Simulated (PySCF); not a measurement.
Gas-phase reaction: 2 SiF2(OH)2 + 4 H2 → 2 SiH2F + 4 H2O + F2

Method: PySCF energies (xtb for GFN2) plus ideal-gas RRHO corrections (1 bar). † marks an energy on the PBE0/def2-TZVP geometry and frequencies; other levels use their own. CCSD(T) freezes the core. Open shells (unrestricted): SiH2F (multiplicity 2); the rest are closed-shell singlets. GFN2 has no spin-polarisation term. B3LYP is the form with VWN-RPA correlation. No R ln 2 is added for the mirror-image form of SiF2(OH)2. SiF2(OH)2, SiH2F: computed as isolated molecules; such fragments, hydroxides, amides, oligomers or adducts are transient or little studied in the gas. CCSD(T) isn't extrapolated to the basis-set limit; its ΔH°(298 K) is 1506.6 kJ in def2-SVP and 1612.0 kJ in def2-TZVPP. The harmonic model lacks anharmonicity and excited electronic states, which grow with temperature; levels with a mode under 35 cm⁻¹ are left out. Internal rotation in SiF2(OH)2 is treated as a harmonic vibration of one conformer, which makes the entropy rough.

ΔH° and ΔS° at 298 K: B3LYP/def2-TZVP† 1581 kJ, 285 J/K; BLYP/def2-TZVP† 1525 kJ, 285 J/K; CCSD(T)/def2-TZVPP† 1612 kJ, 285 J/K; GFN2-xTB 1372 kJ, 269 J/K.

Problem. With the heat capacities included, give log10 K (1 bar) at 500, 800, 1600, 1800, 2500 K from B3LYP/def2-TZVP†, BLYP/def2-TZVP†, CCSD(T)/def2-TZVPP†, GFN2-xTB.

Solution. 
| T (K) | B3LYP/def2-TZVP† | BLYP/def2-TZVP† | CCSD(T)/def2-TZVPP† | GFN2-xTB |
|---|---|---|---|---|
| 500 | -150.7 | -144.8 | -153.9 | -129.6 |
| 800 | -89.5 | -85.9 | -91.6 | -76.6 |
| 1600 | -39.5 | -37.6 | -40.5 | -33.3 |
| 1800 | -34.0 | -32.4 | -34.9 | -28.6 |
| 2500 | -21.9 | -20.7 | -22.5 | -18.1 |
